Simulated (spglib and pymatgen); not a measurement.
## Na₃BrO: a form to analyse

```yaml
crystal:
  lattice:
    - [4.53313, 0.00000, 0.00000]
    - [0.00000, 4.53313, 0.00000]
    - [0.00000, 0.00000, 4.53313]
  atoms:
    - { symbol: Na, position: [0.00000, 0.50000, 0.50000] }
    - { symbol: Na, position: [0.50000, 0.00000, 0.50000] }
    - { symbol: Na, position: [0.50000, 0.50000, 0.00000] }
    - { symbol: Br, position: [0.00000, 0.00000, 0.00000] }
    - { symbol: O, position: [0.50000, 0.50000, 0.50000] }
```

Q: Give the reciprocal lattice vectors (with 2π) and the volume of the Brillouin zone.

A: rows in 1/Å:
```
1.3861  0.0000  0.0000
0.0000  1.3861  0.0000
0.0000  0.0000  1.3861
```

Zone volume 2.663 Å⁻³.

Q: How many irreducible k-points remain of a Γ-centred 6×6×6 mesh, with time reversal?

A: 20 of 216.

Q: Give a standard band path and its points in this reciprocal basis.

A: One answer among several that fit: the path of Hinuma et al. (seekpath, lattice type cP2): Γ–X, X–M, M–Γ, Γ–R, R–X, R–M.

```tsv
point	k1	k2	k3
Γ	0.0000	0.0000	0.0000
X	0.0000	0.5000	0.0000
M	0.5000	0.5000	0.0000
R	0.5000	0.5000	0.5000
```

Structure: Materials Project mp-985586, relaxed with DFT. Worked out with spglib and pymatgen to 0.01 Å.
